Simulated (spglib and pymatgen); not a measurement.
CeTl(PS₃)₂ structure problem

Space group P2₁/c (No. 14); a = 12.189 Å, b = 7.547 Å, c = 11.472 Å, α = 90.00°, β = 109.47°, γ = 90.00°

```
atom  site  symmetry       x       y       z
----  ----  --------  ------  ------  ------
Ce      4e         1  0.3523  0.6065  0.0978
Tl      4e         1  0.1267  0.4090  0.3744
P       4e         1  0.2122  0.8783  0.2713
P       4e         1  0.3279  0.1004  0.2551
S       4e         1  0.2244  0.2871  0.1449
S       4e         1  0.1188  0.9730  0.3725
S       4e         1  0.5550  0.4824  0.3139
S       4e         1  0.6718  0.1924  0.1337
S       4e         1  0.4103  0.1854  0.4319
S       4e         1  0.1330  0.7890  0.0966
```

Primitive lattice vectors (Å):
```
12.1887   0.0000   0.0000
 0.0000   7.5466   0.0000
-3.8229   0.0000  10.8159
```

**Question.** Compute the reciprocal basis b1, b2, b3 (a_i·b_j = 2π δ_ij).

**Answer.** rows in 1/Å:
```
0.5155  0.0000  0.1822
0.0000  0.8326  0.0000
0.0000  0.0000  0.5809
```

Zone volume 0.2493 Å⁻³.

**Question.** How many irreducible k-points remain of a Γ-centred 4×6×4 mesh, with time reversal?

**Answer.** 40 of 96.

Structure: Materials Project mp-1194799, relaxed with DFT. (spglib and pymatgen; tolerance 0.01 Å.)
